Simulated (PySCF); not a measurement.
Gas-phase reaction: 2 SiN + 4 H₂ ⇌ N₂ + 2 SiH₄

Computed with PySCF (xtb for GFN2) and rigid-rotor harmonic-oscillator thermochemistry at 1 bar. 'Table' is the NASA 1993 thermochemical table (part measured, part estimated). After a fit of one offset per element over all species, the range-separated, M06-2X, PBE0/def2-QZVP and CCSD(T)/def2-TZVPP enthalpies, where run, lie to one side of the table for SiN (+118 kJ/mol): a fault of the table's entry, another state or a shared error of the levels is possible; this was not checked at source. † marks an energy on the PBE0/def2-TZVP geometry and frequencies; other levels use their own. Open shells (unrestricted): SiN (multiplicity 2); the rest are closed-shell singlets. GFN2 has no spin-polarisation term. B3LYP is the form with VWN-RPA correlation. For this reaction the table lies outside the span of B3LYP, M06-2X, PBE0, r2SCAN, ωB97M-V, ωB97X-V in their largest bases here; which side is off was not settled. The table's entry may be an old estimate for SiN (not checked at source).

```
level              ΔH°(298 K), kJ
-----------------  --------------
table                      -676.1
B3LYP/def2-TZVP†           -887.6
GFN2-xTB               (withheld)
M06-2X/def2-TZVP†      (withheld)
r2SCAN/def2-TZVP†      (withheld)
LDA/def2-TZVP†             -945.2
```

Complete the blanks.


- GFN2-xTB, ΔH°(298 K), kJ: -724.3
- M06-2X/def2-TZVP†, ΔH°(298 K), kJ: -912.9
- r2SCAN/def2-TZVP†, ΔH°(298 K), kJ: -892.5
